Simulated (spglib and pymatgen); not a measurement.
Simulated powder pattern, Fe Kα, λ = 1.93735 Å (kinematic, ideal powder, no thermal factors, no anomalous dispersion; the 14 strongest lines at most, above 1 %, up to 2θ = 90°):

| 2θ (°) | I/Imax (%) |
|---|---|
| 27.50 | 7.6 |
| 38.77 | 100 |
| 41.45 | 60 |
| 41.93 | 57 |
| 47.32 | 32 |
| 50.46 | 35 |
| 55.21 | 6.5 |
| 56.76 | 20 |
| 65.05 | 13 |
| 72.68 | 26 |
| 75.61 | 10 |
| 76.93 | 17 |
| 78.04 | 23 |
| 82.21 | 23 |

Problem. To which candidate does the pattern belong?
(A) HoCoC2, Amm2 (No. 38), a = 3.5279 Å, b = 4.4655 Å, c = 5.9512 Å, α = β = γ = 90.00°
(B) Ho6CoBi2, P-62m (No. 189), a = b = 8.3622 Å, c = 4.0761 Å, α = β = 90.00°, γ = 120.00°
(C) Ho(CoSi)2, I4/mmm (No. 139), a = b = 3.8409 Å, c = 9.6674 Å, α = β = γ = 90.00°
(D) HoFeCo, Imma (No. 74), a = 5.1867 Å, b = 5.2162 Å, c = 6.9693 Å, α = β = γ = 90.00°

Solution. B, Ho6CoBi2, P-62m (No. 189), a = b = 8.3622 Å, c = 4.0761 Å, α = β = 90.00°, γ = 120.00°

Other candidates: Ho(CoSi)2, DFT-relaxed, Materials Project mp-5835; HoFeCo, DFT-relaxed, Materials Project mp-1223978; HoCoC2, DFT-relaxed, Materials Project mp-9241.

The structure is the DFT-relaxed one (GGA, GGA+U or r2SCAN) of Materials Project entry mp-30922. Worked out with spglib and pymatgen to 0.01 Å.
